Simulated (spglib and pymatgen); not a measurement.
**Sm₃(Ge₃Pd₁₀)₂: one structure**

This cell was written in a non-standard basis with a shifted origin.

```
Sm3(Ge3Pd10)2
1.0
    3.16766    10.91306     5.11544
   14.14098     0.32300     5.73353
   -2.46135     8.37941    -1.17289
Ge Pd Sm
6 20 3
Direct
  0.49793   0.94811   0.39547
  0.96291   0.48313   0.46551
  0.89287   0.01815   0.53555
  0.42789   0.48313   0.46551
  0.96291   0.48313   0.93049
  0.42789   0.48313   0.00053
  0.07817   0.71759   0.69997
  0.69540   0.48313   0.11729
  0.54709   0.24867   0.23105
  0.04362   0.48313   0.11729
  0.60925   0.71759   0.16889
  0.39184   0.13491   0.76907
  0.99896   0.83135   0.51017
  0.69540   0.48313   0.81373
  0.34718   0.83135   0.81373
  0.34718   0.83135   0.16195
  0.84371   0.71759   0.69997
  0.39184   0.13491   0.42085
  0.04362   0.13491   0.11729
  0.34718   0.48313   0.81373
  0.99896   0.83135   0.16195
  0.04362   0.13491   0.76907
  0.78155   0.24867   0.76213
  0.31263   0.24867   0.23105
  0.54709   0.24867   0.76213
  0.84371   0.71759   0.16889
  0.94540   0.98313   0.96551
  0.69540   0.48313   0.46551
  0.44540   0.98313   0.96551
```

Question: Reduce this cell to its standard setting and name the space group.

Answer: Cubic, point group m-3m, Pearson symbol cF116; the primitive cell holds 29 atoms. Sites, in one of the equivalent choices of origin:

Space group Fm-3m (No. 225); a = 12.4618 Å, b = 12.4618 Å, c = 12.4618 Å, α = 90.00°, β = 90.00°, γ = 90.00°

```
atom  site  symmetry       x       y       z
----  ----  --------  ------  ------  ------
Sm      8c      -43m  0.2500  0.2500  0.2500
Sm      4a      m-3m  0.0000  0.0000  0.0000
Ge     24e      4m.m  0.0000  0.0000  0.2675
Pd     32f       .3m  0.3828  0.3828  0.3828
Pd     48h      m.m2  0.0000  0.1741  0.1741
```

Coordinates from mp-1209001 of the Materials Project (computed, not measured). Analysis: spglib and pymatgen, 0.01 Å.
